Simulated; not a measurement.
Potential energy curve for AlH, singlet.

Methods: CASSCF(4,5)/aug-cc-pVDZ; RCCSD = CCSD on RHF/aug-cc-pVDZ, frozen core.

The active space was taken from AVAS on the full valence shells. The lowest solution found at each distance is kept, so the active orbitals can change their character along the curve. Natural occupation numbers of the active orbitals and the T1 diagnostic of RCCSD:

```json
[
 {"R / Å": "1.23", "occupations": "1.99 1.85 0.07 0.07 0.01", "T1": "0.014"},
 {"R / Å": "1.34", "occupations": "1.99 1.86 0.07 0.07 0.01", "T1": "0.013"},
 {"R / Å": "1.39", "occupations": "1.99 1.86 0.07 0.07 0.01", "T1": "0.013"},
 {"R / Å": "1.50", "occupations": "1.98 1.86 0.07 0.07 0.02", "T1": "0.013"},
 {"R / Å": "1.58", "occupations": "1.98 1.86 0.07 0.07 0.02", "T1": "0.013"},
 {"R / Å": "1.59", "occupations": "1.98 1.86 0.07 0.07 0.02", "T1": "0.013"},
 {"R / Å": "1.66", "occupations": "1.98 1.87 0.07 0.07 0.02", "T1": "0.013"},
 {"R / Å": "1.69", "occupations": "1.98 1.87 0.07 0.07 0.02", "T1": "0.013"},
 {"R / Å": "1.78", "occupations": "1.97 1.87 0.06 0.06 0.03", "T1": "0.014"},
 {"R / Å": "1.82", "occupations": "1.97 1.87 0.06 0.06 0.03", "T1": "0.014"},
 {"R / Å": "1.90", "occupations": "1.97 1.87 0.06 0.06 0.04", "T1": "0.014"},
 {"R / Å": "2.03", "occupations": "1.96 1.87 0.06 0.06 0.05", "T1": "0.016"},
 {"R / Å": "2.22", "occupations": "1.95 1.87 0.06 0.06 0.06", "T1": "0.019"},
 {"R / Å": "2.52", "occupations": "1.92 1.87 0.10 0.06 0.06", "T1": "0.029"},
 {"R / Å": "2.74", "occupations": "1.91 1.84 0.14 0.05 0.05", "T1": "0.041"},
 {"R / Å": "2.98", "occupations": "1.91 1.80 0.19 0.05 0.05", "T1": "0.058"},
 {"R / Å": "3.37", "occupations": "1.91 1.69 0.30 0.05 0.05", "T1": "0.096"},
 {"R / Å": "3.69", "occupations": "1.91 1.57 0.42 0.05 0.05", "T1": "0.138"},
 {"R / Å": "4.04", "occupations": "1.91 1.44 0.56 0.05 0.05", "T1": "—"},
 {"R / Å": "4.50", "occupations": "1.91 1.28 0.72 0.05 0.05", "T1": "—"}
]
```

Dashes: no converged value, or the column stops at the first point that the program doubted or that broke a chosen test of continuity, which isn't proof of a fault.

The T1 diagnostic of CCSD on the restricted reference of RCCSD exceeds 0.045 at 2.98 to 6.61 Å.
